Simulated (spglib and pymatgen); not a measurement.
An unreduced description of a crystal follows.

```xyz
28
Lattice="0.0000 0.0000 -15.4648 -13.2802 4.2618 15.4648 0.0000 4.2618 15.4648" Properties=species:S:1:pos:R:3 pbc="T T T"
Sc   -10.3858     3.5587    10.5594
Sc   -12.2156     5.6896     6.0121
Sc    -5.9826     5.6896    18.2918
Sc   -10.7928     3.5587     2.5557
Sc   -12.6227     5.6896    13.4733
Sc    -5.5756     5.6896    10.2881
Sc    -4.1527     3.5587    -1.7203
Sc    -3.7457     3.5587     5.7409
Sr    -1.7007     3.5587     1.6052
Sr    -8.0276     5.6896     6.9626
Sr    -1.3875     1.4278    -6.1272
Sr    -8.3407     3.5587    -0.7698
Te    -2.1862     1.4278    -1.0157
Te   -12.7336     5.6896    18.6142
Te    -3.2228     1.4278     3.7873
Te    -4.4417     1.4278    -7.8687
Te    -0.9020     3.5587     6.7167
Te   -10.2749     3.5587     5.4184
Te    -5.2866     3.5587     0.9717
Te   -11.9267     7.8205    15.3286
Te   -11.0818     5.6896     8.7041
Te    -7.5421     3.5587     9.5836
Te    -9.8629     5.6896    12.5129
Te    -3.6348     3.5587    10.8818
Te   -13.1455     7.8205    26.9846
Te    -6.0935     5.6896    13.1508
Te    -6.5054     3.5587     4.7805
Te    -8.8263     5.6896    17.3160
```

Question: Reduce this cell to its standard setting and name the space group.

Answer: Orthorhombic, point group mmm, Pearson symbol oP28; the primitive cell holds 28 atoms. Sites, in one of the equivalent choices of origin:

Space group Pnma (No. 62); a = 13.280 Å, b = 4.262 Å, c = 15.465 Å, α = 90.00°, β = 90.00°, γ = 90.00°

```csv
atom,site,symmetry,x,y,z
Sr,4c,.m.,0.2382,0.2500,0.6732
Sc,4c,.m.,0.0536,0.2500,0.8882
Sc,4c,.m.,0.0842,0.2500,0.4058
Te,4c,.m.,0.0926,0.2500,0.0734
Te,4c,.m.,0.2983,0.2500,0.3427
Te,4c,.m.,0.3764,0.2500,0.0321
Te,4c,.m.,0.0318,0.7500,0.2858
```

The structure is the DFT-relaxed one (GGA, GGA+U or r2SCAN) of Materials Project entry mp-18660. Worked out with spglib and pymatgen to 0.01 Å.
